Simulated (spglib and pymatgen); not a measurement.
Space group Pnma (No. 62); a = 7.294 Å, b = 6.922 Å, c = 5.513 Å, α = 90.00°, β = 90.00°, γ = 90.00°

```json
[
 {"atom": "Dy", "site": "4c", "symmetry": ".m.", "x": "0.0264", "y": "0.2500", "z": "0.3626"},
 {"atom": "Si", "site": "4c", "symmetry": ".m.", "x": "0.1215", "y": "0.7500", "z": "0.1366"},
 {"atom": "Pt", "site": "8d", "symmetry": "1", "x": "0.1809", "y": "0.0509", "z": "0.9090"}
]
```

All Si atoms are moved by 0.15 Å along [010], the rest is kept.

**Question.** What space group results, and how do the sites split?

**Answer.** Orthorhombic, point group mm2 (order 4, from 8), Pearson symbol oP16. Geometry alone; nothing is said of energy. Sites in one of the equivalent settings:

Space group Pna2₁ (No. 33); a = 7.2944 Å, b = 5.5132 Å, c = 6.9223 Å, α = β = γ = 90.00°

```csv
atom,site,symmetry,x,y,z
Dy,4a,1,0.0264,0.3626,0.2500
Si,4a,1,0.1215,0.1366,0.7283
Pt,4a,1,0.1809,0.9090,0.4491
Pt,4a,1,0.1809,0.9090,0.0509
```

The structure is the DFT-relaxed one (GGA, GGA+U or r2SCAN) of Materials Project entry mp-1188085. (spglib and pymatgen; tolerance 0.01 Å.)
